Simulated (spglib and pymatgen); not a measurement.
## TbBi2IO4: one structure

Space group P4/mmm (No. 123); a = 3.954 Å, b = 3.954 Å, c = 9.737 Å, α = 90.00°, β = 90.00°, γ = 90.00°

```csv
atom,site,symmetry,x,y,z
Tb,1a,4/mmm,0.0000,0.0000,0.0000
Bi,2h,4mm,0.5000,0.5000,0.2562
I,1b,4/mmm,0.0000,0.0000,0.5000
O,4i,2mm.,0.0000,0.5000,0.1426
```

Task: Compute the powder pattern for Cu Kα radiation (λ = 1.54184 Å).

Result: Simulated powder pattern, Cu Kα, λ = 1.54184 Å (kinematic, ideal powder, no thermal factors, no anomalous dispersion; the 30 strongest lines at most, above 1 %, up to 2θ = 90°):

```tsv
2θ (°)	d (Å)	I/Imax (%)	hkl
9.08	9.737	2.7	(001)
18.22	4.869	3.1	(002)
22.48	3.954	3.0	(100)
29.09	3.070	100	(102)
32.01	2.796	32	(110)
36.93	2.434	11	(004)
37.08	2.425	1.4	(112)
42.68	2.118	1.4	(113)
43.66	2.073	1.1	(104)
45.90	1.977	17	(200)
49.65	1.836	27	(114)
49.77	1.832	1.0	(202)
55.26	1.662	34	(212)
60.31	1.535	11	(204)
61.79	1.501	12	(106)
66.93	1.398	5.6	(220)
74.59	1.272	7.2	(302)
76.12	1.251	5.9	(310)
78.60	1.217	1.6	(008)
78.97	1.212	5.4	(224)
80.29	1.196	12	(216)
87.38	1.116	4.3	(118)
87.75	1.112	11	(314)
```

Coordinates from mp-552857 of the Materials Project (computed, not measured). Analysis: spglib and pymatgen, 0.01 Å.
